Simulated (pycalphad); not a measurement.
Source of the numbers: pycalphad with the COST 507 light-alloy database (1999); pressure 1 atm. The data set is of 1999 and partly superseded. Amounts are mole fractions of atoms. Diffusion is slow at the low end, where real alloys seldom reach equilibrium.

Task: Give the equilibrium state of Zn-0.21Cu (at.%) at 310 K.

Result: 
```
T = 310.00 K, P = 101325 Pa, N = 1 mol of atoms
G = -12982 J/mol, H = 255 J/mol, S = 42.70 J/(mol K)  (SER reference)
chemical potentials (J/mol): Zn -12914, Cu -45402
phase             fraction      x(Zn)      x(Cu)
HCP_ZN              0.9922     0.9991   0.000913
HCP_A3              0.0078     0.8459     0.1541
```

HCP_A3 is hcp; HCP_ZN is hcp (Zn). In Cu-Zn the hcp model also describes the ε phase near CuZn₄.
